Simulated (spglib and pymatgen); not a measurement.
Simulated powder pattern, Cu Kα1, λ = 1.54056 Å (kinematic, ideal powder, no thermal factors, no anomalous dispersion; the 14 strongest lines at most, above 1 %, up to 2θ = 90°):

```csv
2θ (°),I/Imax (%)
28.53,23
30.31,26
32.39,100
42.11,16
50.52,19
55.18,22
60.06,23
61.30,16
67.81,4.0
78.07,8.1
83.34,14
84.90,8.8
88.62,6.1
89.23,4.0
```

Pick the candidate that matches the pattern.
(A) DySb, Fm-3m (No. 225), a = b = c = 6.1905 Å, α = β = γ = 90.00°
(B) GdDy, P-6m2 (No. 187), a = b = 3.6102 Å, c = 5.8919 Å, α = β = 90.00°, γ = 120.00°
(C) GdCd, Pm-3m (No. 221), a = b = c = 3.7596 Å, α = β = γ = 90.00°
(D) DyAl, Pm-3m (No. 221), a = b = c = 3.5836 Å, α = β = γ = 90.00°

B, GdDy, P-6m2 (No. 187), a = b = 3.6102 Å, c = 5.8919 Å, α = β = 90.00°, γ = 120.00°

Other candidates: DyAl, DFT-relaxed, Materials Project mp-11843; GdCd, DFT-relaxed, Materials Project mp-1031; DySb, DFT-relaxed, Materials Project mp-1007.

Coordinates from mp-1224750 of the Materials Project (computed, not measured). (spglib and pymatgen; tolerance 0.01 Å.)
